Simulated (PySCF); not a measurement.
Gas-phase reaction: 2 Na + I2 ⇌ Na2I2

Energies from PySCF, thermal terms from the rigid-rotor harmonic-oscillator model, ideal gas at 1 bar. † marks an energy on the PBE0/def2-TZVP geometry and frequencies; other levels use their own. MP2 and CCSD(T) freeze the core. Open shells (unrestricted): Na (multiplicity 2); the rest are closed-shell singlets. B3LYP is the form with VWN-RPA correlation. For Na the outer core is correlated in a valence basis, which is rough. I: scalar-relativistic def2 core potential, no spin-orbit coupling. MP2 isn't extrapolated to the basis-set limit; its ΔH°(298 K) is -640.8 kJ in def2-SVP and -630.0 kJ in def2-TZVPP. CCSD(T) isn't extrapolated to the basis-set limit; its ΔH°(298 K) is -634.0 kJ in def2-SVP and -624.7 kJ in def2-TZVPP. The harmonic model lacks anharmonicity and excited electronic states, which grow with temperature; levels with a mode under 35 cm⁻¹ are left out. Soft modes under 120 cm⁻¹ make the harmonic entropy rough for Na2I2.

| level | ΔE electronic, kJ | ΔH°(298 K), kJ | ΔS°(298 K), J/K | ΔG°(1800 K), kJ |
|---|---|---|---|---|
| B3LYP/def2-TZVP† | -592 | -591 | -195 | -245 |
| CCSD(T)/def2-SVP† | -636 | -634 | -195 | -289 |
| M06-2X/def2-TZVP† | -658 | -656 | -195 | -311 |
| MP2/def2-SVP† | -643 | -641 | -195 | -296 |
| PBE/def2-SVP | -591 | -590 | -195 | -245 |
| ωB97M-V/def2-TZVP† | -636 | -634 | -195 | -289 |
ΔH° is lowest at M06-2X/def2-TZVP† and highest at PBE/def2-SVP. No reference value is set beside these.
